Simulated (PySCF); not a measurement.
Gas-phase reaction: ZnH2 + O2 = Zn(OH)2

Energies from PySCF (xtb for GFN2), thermal terms from the rigid-rotor harmonic-oscillator model, ideal gas at 1 bar. † marks an energy on the PBE0/def2-TZVP geometry and frequencies; other levels use their own. CCSD(T) freezes the core. Open shells (unrestricted): O2 (multiplicity 3); the rest are closed-shell singlets. GFN2 has no spin-polarisation term. Zn: all electrons, no relativistic terms. No R ln 2 is added for the mirror-image form of Zn(OH)2. ZnH2, Zn(OH)2: computed as isolated molecules; such fragments, hydroxides, amides, oligomers or adducts are transient or little studied in the gas. CCSD(T) isn't extrapolated to the basis-set limit; its ΔH°(298 K) is -458.1 kJ in def2-SVP and -521.9 kJ in def2-TZVPP. The harmonic model lacks anharmonicity and excited electronic states, which grow with temperature; levels with a mode under 35 cm⁻¹ are left out. Warning, point group unlike the PBE0 one: Zn(OH)2 (GFN2-xTB).

ΔH° and ΔS° at 298 K: CCSD(T)/def2-SVP† -458 kJ, -120 J/K; CCSD(T)/def2-TZVPP† -522 kJ, -120 J/K; GFN2-xTB -552 kJ, -116 J/K.

### Question
With the heat capacities included, give log10 K (1 bar) at 600, 800, 1200, 1600, 2500 K from CCSD(T)/def2-SVP†, CCSD(T)/def2-TZVPP†, GFN2-xTB.

### Answer
```tsv
T (K)	CCSD(T)/def2-SVP†	CCSD(T)/def2-TZVPP†	GFN2-xTB
600	33.7	39.2	42.0
800	23.8	27.9	30.1
1200	13.9	16.6	18.1
1600	8.9	11.0	12.2
2500	3.6	4.9	5.7
```
